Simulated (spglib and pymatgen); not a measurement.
```cif
data_BrI2K3
_chemical_formula_sum 'K3 I2 Br1'
_space_group_name_H-M_alt 'P-3m1'
_space_group_IT_number 164
_space_group_name_Hall '-P 3 2"'
_cell_length_a 4.89887
_cell_length_b 4.89887
_cell_length_c 12.04285
_cell_angle_alpha 90.000
_cell_angle_beta 90.000
_cell_angle_gamma 120.000
loop_
_atom_site_label
_atom_site_type_symbol
_atom_site_symmetry_multiplicity
_atom_site_Wyckoff_symbol
_atom_site_fract_x
_atom_site_fract_y
_atom_site_fract_z
_atom_site_occupancy
K1 K 1 b 0.00000 0.00000 0.50000 1
K2 K 2 d 0.33333 0.66667 0.15133 1
I1 I 2 d 0.66667 0.33333 0.32617 1
Br1 Br 1 a 0.00000 0.00000 0.00000 1
```

Question: Describe the stacking of atomic layers parallel to (110) and the surface mesh of an ideal cut.

Answer: Surface mesh 8.485 Å × 12.043 Å, angle 90.0°, area 102.18 Å². The stacking repeats (up to a lateral shift) every 2.449 Å. Layers (atoms within 0.1 Å grouped), per mesh:

```tsv
layer	height (Å)	atoms	gap to next (Å)
1	0.00	Br K3 I2	2.45
```

Coordinates from mp-1223867 of the Materials Project (computed, not measured). (spglib and pymatgen; tolerance 0.01 Å.)
